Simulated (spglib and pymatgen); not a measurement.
```cif
data_F4O6Te4
_chemical_formula_sum 'Te4 O6 F4'
_space_group_name_H-M_alt 'P-1'
_space_group_IT_number 2
_space_group_name_Hall '-P 1'
_cell_length_a 5.14560
_cell_length_b 6.25065
_cell_length_c 6.88326
_cell_angle_alpha 98.528
_cell_angle_beta 110.226
_cell_angle_gamma 92.678
loop_
_atom_site_label
_atom_site_type_symbol
_atom_site_symmetry_multiplicity
_atom_site_Wyckoff_symbol
_atom_site_fract_x
_atom_site_fract_y
_atom_site_fract_z
_atom_site_occupancy
Te1 Te 2 i 0.38626 0.09694 0.78783 1
Te2 Te 2 i 0.13237 0.47612 0.24241 1
O1 O 2 i 0.11377 0.35060 0.93161 1
O2 O 2 i 0.47919 0.63188 0.29104 1
O3 O 2 i 0.64054 0.18211 0.06563 1
F1 F 2 i 0.33001 0.04549 0.29195 1
F2 F 2 i 0.10240 0.69958 0.47281 1
```

Compute the powder pattern for Cu Kα1 radiation (λ = 1.54056 Å).

Simulated powder pattern, Cu Kα1, λ = 1.54056 Å (kinematic, ideal powder, no thermal factors, no anomalous dispersion; the 30 strongest lines at most, above 1 %, up to 2θ = 90°):

```
2θ (°)  d (Å)  I/Imax (%)          hkl
------  -----  ----------  -----------
13.92   6.359          11        (001)
21.78   4.077          18        (011)
22.24   3.994          42     (1 -1 0)
23.41   3.797          36     (1 1 -1)
24.03   3.701          97     (-1 1 1)
24.68   3.604         100        (110)
28.04   3.179          72        (002)
28.46   3.134          52     (1 -1 1)
29.03   3.073          27        (020)
29.77   2.999          37     (1 1 -2)
29.96   2.980          11     (0 -2 1)
34.35   2.609          18     (1 2 -1)
34.54   2.595          12        (021)
34.89   2.569          39     (-2 0 1)
36.91   2.433          43     (0 -2 2)
42.66   2.118          12     (-1 2 2)
44.41   2.038          31  (112)+(022)
44.54   2.033          26     (-1 1 3)
44.83   2.020          21        (201)
45.38   1.997          12     (2 -2 0)
45.86   1.977          15     (-2 0 3)
47.00   1.932          12     (2 2 -1)
48.22   1.885          14     (1 -3 1)
49.20   1.850          14     (-2 2 2)
50.03   1.822          16     (1 3 -2)
50.18   1.817         9.1        (130)
53.07   1.724          11     (2 2 -3)
56.04   1.640          13     (-3 1 2)
57.94   1.590          11     (3 -1 0)
60.66   1.525          12     (0 -2 4)
```

Coordinates from mp-29185 of the Materials Project (computed, not measured). Analysis: spglib and pymatgen, 0.01 Å.
